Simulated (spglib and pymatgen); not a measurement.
Space group P2₁/c (No. 14); a = 5.641 Å, b = 8.896 Å, c = 11.154 Å, α = 90.00°, β = 111.03°, γ = 90.00°

```csv
atom,site,symmetry,x,y,z
K,4e,1,0.2935,0.9931,0.1384
K,4e,1,0.7204,0.2280,0.1101
Li,4e,1,0.3733,0.5082,0.0710
Li,4e,1,0.0964,0.4659,0.2029
Li,4e,1,0.3822,0.2390,0.2994
Fe,4e,1,0.1017,0.2118,0.4368
O,4e,1,0.2546,0.6772,0.1438
O,4e,1,0.2348,0.3098,0.1198
O,4e,1,0.2180,0.3931,0.3839
O,4e,1,0.2581,0.0496,0.3773
```

Problem. Decompose the zone-centre vibrations into irreducible representations and say which are IR or Raman active.

Solution. Point group 2/m, 40 atoms in the primitive cell, 120 modes. Γ = 30Ag + 30Bg + 30Au + 30Bu. Acoustic: Au + 2Bu. IR active: 29Au + 28Bu. Raman active: 30Ag + 30Bg. Silent: none. (Labels as in phonopy's character tables, standard setting.)

Problem. State what symmetry allows for the dielectric, piezoelectric and elastic tensors.

Solution. 
- Point group = 2/m
- Centre of inversion = yes
- Chiral (Sohncke) group = no
- Spontaneous polarisation = forbidden
- Dielectric tensor = 4 independent; non-zero ε11, ε22, ε33, ε13
- Piezoelectric tensor = all zero
- Elastic tensor = 13 independent; non-zero C11, C12, C13, C15, C22, C23, C25, C33, C35, C44, C46, C55, C66

(Cartesian frame: b along y, a along x; Voigt indices.)

Coordinates from mp-16955 of the Materials Project (computed, not measured). (spglib and pymatgen; tolerance 0.01 Å.)
